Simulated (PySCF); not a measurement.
Gas-phase reaction: 2 GaH + 3 C2H4 + 4 H = 2 Ga(CH3)3

Computed with PySCF and rigid-rotor harmonic-oscillator thermochemistry at 1 bar. † marks an energy on the PBE0/def2-TZVP geometry and frequencies; other levels use their own. 6-31G* has spherical d functions here. Open shells (unrestricted): H (multiplicity 2); the rest are closed-shell singlets. B3LYP is the form with VWN-RPA correlation. Ga: all electrons, no relativistic terms. GaH: computed as isolated molecules; such fragments, hydroxides, amides, oligomers or adducts are transient or little studied in the gas.

B3LYP/6-31G* gives ΔH°(298 K) = -1421 kJ.

### Question
What do PBE0/def2-QZVP†, BLYP/def2-TZVP†, PBE0/def2-SVP† give?

### Answer
PBE0/def2-QZVP†: -1497 kJ; BLYP/def2-TZVP†: -1340 kJ; PBE0/def2-SVP†: -1498 kJ. For scale, ΔH°(298 K) is -1421 kJ at this level, -1489 kJ at ωB97M-V/def2-TZVP†, and runs from -1694 to -1156 kJ over the 18 levels computed († marks an energy on the PBE0/def2-TZVP geometry).
